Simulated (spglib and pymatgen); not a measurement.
# Ca₃Cu₂(ClO₂)₂: a form to analyse

A powder of Ca$_{3}$Cu$_{2}$(ClO$_{2}$)$_{2}$ is tetragonal.

Simulated powder pattern, Cu Kα, λ = 1.54184 Å (kinematic, ideal powder, no thermal factors, no anomalous dispersion; the 18 strongest lines at most, above 1 %, up to 2θ = 90°):

```csv
2θ (°),I/Imax (%)
8.16,63
16.36,5.9
23.31,8.9
24.64,3.0
30.94,3.5
32.66,50
33.06,8.1
37.16,100
46.86,37
47.65,3.4
58.54,5.0
59.72,6.2
61.27,40
68.44,10
69.76,7.2
77.91,7.3
79.17,9.9
80.53,8.6
```

Q: Assign Miller indices and find the cell.

A: Centring I, a = 3.877 Å, b = 3.877 Å, c = 21.676 Å, α = 90.00°, β = 90.00°, γ = 90.00°. Lines: 8.16° (002), 16.36° (004), 23.31° (101), 24.64° (006), 30.94° (105), 32.66° (110), 33.06° (008), 37.16° (107), 46.86° (200), 47.65° (202), 58.54° (208), 59.72° (0 0 14), 61.27° (217), 68.44° (220), 69.76° (1 1 14), 77.91° (310), 79.17° (2 0 14), 80.53° (307). The structure behind the pattern has space group I4/mmm (No. 139); the lines alone need not fix it.

The structure is the DFT-relaxed one (GGA, GGA+U or r2SCAN) of Materials Project entry mp-23095. By spglib and pymatgen, symprec 0.01 Å.
